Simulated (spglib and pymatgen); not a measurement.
## Cs2KYCl6 structure problem

A powder of Cs$_{2}$KYCl$_{6}$ is cubic.

Simulated powder pattern, Cu Kα, λ = 1.54184 Å (kinematic, ideal powder, no thermal factors, no anomalous dispersion; the 18 strongest lines at most, above 1 %, up to 2θ = 90°):

| 2θ (°) | I/Imax (%) |
|---|---|
| 13.51 | 11 |
| 22.14 | 100 |
| 27.21 | 47 |
| 31.52 | 73 |
| 38.85 | 45 |
| 45.17 | 49 |
| 50.86 | 23 |
| 53.53 | 17 |
| 56.12 | 16 |
| 61.07 | 26 |
| 65.80 | 7.3 |
| 70.35 | 12 |
| 72.58 | 6.3 |
| 74.78 | 20 |
| 79.12 | 6.5 |
| 83.40 | 15 |
| 87.64 | 15 |
| 89.75 | 4.9 |

Question: Index the lines and give the lattice centring and cell parameters.

Answer: Centring F, a = 11.3549 Å, b = 11.3549 Å, c = 11.3549 Å, α = 90.00°, β = 90.00°, γ = 90.00°. Lines: 13.51° (111), 22.14° (220), 27.21° (222), 31.52° (400), 38.85° (422), 45.17° (440), 50.86° (620), 53.53° (622), 56.12° (444), 61.07° (642), 65.80° (800), 70.35° (822)+(660), 72.58° (662), 74.78° (840), 79.12° (664), 83.40° (844), 87.64° (862)+(10 2 0), 89.75° (10 2 2)+(666). The structure behind the pattern has space group Fm-3m (No. 225); the lines alone need not fix it.

The structure is the DFT-relaxed one (GGA, GGA+U or r2SCAN) of Materials Project entry mp-1112690. Worked out with spglib and pymatgen to 0.01 Å.
